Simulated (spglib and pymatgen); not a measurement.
## RbGd3F10 in Fm-3m

```cif
data_F80Gd24Rb8
_chemical_formula_sum 'Rb8 Gd24 F80'
_space_group_name_H-M_alt 'Fm-3m'
_space_group_IT_number 225
_space_group_name_Hall '-F 4 2 3'
_cell_length_a 11.78149
_cell_length_b 11.78149
_cell_length_c 11.78149
_cell_angle_alpha 90.000
_cell_angle_beta 90.000
_cell_angle_gamma 90.000
loop_
_atom_site_label
_atom_site_type_symbol
_atom_site_symmetry_multiplicity
_atom_site_Wyckoff_symbol
_atom_site_fract_x
_atom_site_fract_y
_atom_site_fract_z
_atom_site_occupancy
Rb1 Rb 8 c 0.25000 0.25000 0.25000 1
Gd1 Gd 24 e 0.00000 0.00000 0.23970 1
F1 F 48 i 0.16598 0.16598 0.50000 1
F2 F 32 f 0.11106 0.11106 0.11106 1
```

### Question
Decompose the zone-centre vibrations into irreducible representations and say which are IR or Raman active.

### Answer
Point group m-3m, 28 atoms in the primitive cell, 84 modes. Γ = 3A1g + A2g + 4Eg + 4T1g + 6T2g + 2A2u + 2Eu + 8T1u + 4T2u. Acoustic: T1u. IR active: 7T1u. Raman active: 3A1g + 4Eg + 6T2g. Silent: A2g + 4T1g + 2A2u + 2Eu + 4T2u. (Labels as in phonopy's character tables, standard setting.)

Coordinates from mp-1209289 of the Materials Project (computed, not measured). (spglib and pymatgen; tolerance 0.01 Å.)
